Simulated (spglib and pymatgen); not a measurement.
## Li2Mg in C2/m

Space group C2/m (No. 12); a = 11.000 Å, b = 3.310 Å, c = 7.017 Å, α = γ = 90.00°, β = 108.33°

```tsv
atom	site	symmetry	x	y	z
Li	4i	m	0.0016	0.0000	0.7351
Li	4i	m	0.3292	0.0000	0.4151
Mg	4i	m	0.1586	0.5000	0.0831
```

Do the factor-group analysis of the Γ-point phonons.

Point group 2/m, 6 atoms in the primitive cell, 18 modes. Γ = 6Ag + 3Bg + 3Au + 6Bu. Acoustic: Au + 2Bu. IR active: 2Au + 4Bu. Raman active: 6Ag + 3Bg. Silent: none. (Labels as in phonopy's character tables, standard setting.)

The structure is the DFT-relaxed one (GGA, GGA+U or r2SCAN) of Materials Project entry mp-976843. (spglib and pymatgen; tolerance 0.01 Å.)
